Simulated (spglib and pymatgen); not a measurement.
```
P2W
1.0
    1.59274    -5.58556     0.00000
    1.59274     5.58556     0.00000
    0.00000     0.00000     4.98374
P W
4 2
Cartesian
  1.59274   4.81073   1.90733
  1.59274  -4.81073   4.39920
  1.59274  -3.34619   0.99341
  1.59274   3.34619   3.48528
  1.59274   1.04472   2.49665
  1.59274  -1.04472   0.00478
```

### Question
Give the reciprocal lattice vectors (with 2π) and the volume of the Brillouin zone.

### Answer
rows in 1/Å:
```
 1.9725  -0.5624   0.0000
 1.9725   0.5624   0.0000
 0.0000   0.0000   1.2607
```

Zone volume 2.797 Å⁻³.

### Question
Reduce the Γ-centred 14×14×10 Monkhorst–Pack mesh by symmetry and time reversal: how many points are left?

### Answer
342 of 1960.

Structure: Materials Project mp-11328, relaxed with DFT. Analysis: spglib and pymatgen, 0.01 Å.
